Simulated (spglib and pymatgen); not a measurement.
Space group P2₁/c (No. 14); a = 5.518 Å, b = 5.781 Å, c = 9.639 Å, α = γ = 90.00°, β = 123.76°

```
atom  site  symmetry       x       y       z
----  ----  --------  ------  ------  ------
Na      4e         1  0.2786  0.4397  0.2591
Na      2d        -1  0.5000  0.0000  0.5000
Sc      2a        -1  0.0000  0.0000  0.0000
F       4e         1  0.2522  0.7119  0.0802
F       4e         1  0.3556  0.1795  0.0555
F       4e         1  0.1040  0.0690  0.2334
```

Q: Expand the sites to the full conventional cell.

A: 20 atoms, in fractional coordinates:

```csv
atom,x,y,z
Na,0.2786,0.0603,0.7591
Na,0.2786,0.4397,0.2591
Na,0.7214,0.5603,0.7409
Na,0.7214,0.9397,0.2409
Na,0.5000,0.0000,0.5000
Na,0.5000,0.5000,0.0000
Sc,0.0000,0.0000,0.0000
Sc,0.0000,0.5000,0.5000
F,0.2522,0.7119,0.0802
F,0.2522,0.7881,0.5802
F,0.7478,0.2119,0.4198
F,0.7478,0.2881,0.9198
F,0.3556,0.1795,0.0555
F,0.3556,0.3205,0.5555
F,0.6444,0.6795,0.4445
F,0.6444,0.8205,0.9445
F,0.1040,0.0690,0.2334
F,0.1040,0.4310,0.7334
F,0.8960,0.5690,0.2666
F,0.8960,0.9310,0.7666
```

The structure is the DFT-relaxed one (GGA, GGA+U or r2SCAN) of Materials Project entry mp-4185. (spglib and pymatgen; tolerance 0.01 Å.)
